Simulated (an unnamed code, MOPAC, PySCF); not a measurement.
Potential energy curve for FBe (cation, charge +1), lowest singlet found (which spin is the ground state isn't settled by this scan).

- UCCSDT(Q) = unnamed code with CCSDT(Q) on UHF/cc-pVDZ, frozen core
- RCCSDT = unnamed code with CCSDT on RHF/cc-pVDZ, frozen core
- PM3, restricted, heats of formation (MOPAC)
- UCCSD = CCSD on UHF/cc-pVDZ, frozen core run with the unnamed code
- RMP2/3-21G = restricted MP2 (frozen core)/3-21G (PySCF 2.14.0)

Energies are in kJ/mol, each relative to the lowest point of its own curve between 1.20 and 1.66 Å, where full CI is lowest.

```
R / Å  UCCSDT(Q)  RCCSDT    PM3  UCCSD  RMP2/3-21G
-----  ---------  ------  -----  -----  ----------
1.11       233.1   232.7  209.9  229.4       240.2
1.20        84.4    84.1   86.0   81.7        78.1
1.27        26.4    26.2   30.2   24.7        18.6
1.32         6.4     6.3    8.7      …         0.7
1.39         0.0     0.0    0.0    0.0         0.0
1.44         7.0     7.1    6.5    7.8        12.2
1.49        21.0    21.2   21.3   22.7        31.8
1.53        36.2    36.5   37.8   38.5           …
1.59        63.8    64.3   68.3   67.3           …
1.66       101.1   101.9  109.2  106.0           …
1.74       147.3   148.6  158.6  154.2       184.0
1.83       200.9   202.7  212.7  210.0       245.0
1.92       252.3   255.8  262.6  263.5       304.0
2.07           —   336.1  336.1      —           …
2.22           —   400.7  403.6      —           …
2.44           —   462.5  506.0      —       545.6
2.69           —       —  623.3      —       599.8
```

### Question
What belongs in the gaps?

### Answer

- 1.32, UCCSD: 5.4
- 1.53, RMP2/3-21G: 51.5
- 1.59, RMP2/3-21G: 85.7
- 1.66, RMP2/3-21G: 130.2
- 2.07, RMP2/3-21G: 393.0
- 2.22, RMP2/3-21G: 466.5

Dashes: no converged value, or the column stops at the first point that the program doubted or that broke a chosen test of continuity, which isn't proof of a fault.

The scan ran from 1.11 to 5.19 Å; beyond the distances shown full CI changes its symmetry label. The unrestricted solution behind UCCSDT(Q), UCCSD changes between 1.92 and 2.07 Å, which can leave a kink. The unrestricted determinant behind UCCSDT(Q), UCCSD is spin-contaminated at 1.92 to 2.69 Å (<S²> up to 1.0, against 0.00 for a pure singlet). The T1 diagnostic of CCSD on the restricted reference of RCCSDT exceeds 0.045 at 2.07 to 2.69 Å. The restricted form behind PM3, RMP2/3-21G keeps the bonding electrons paired and can't separate into open-shell fragments.
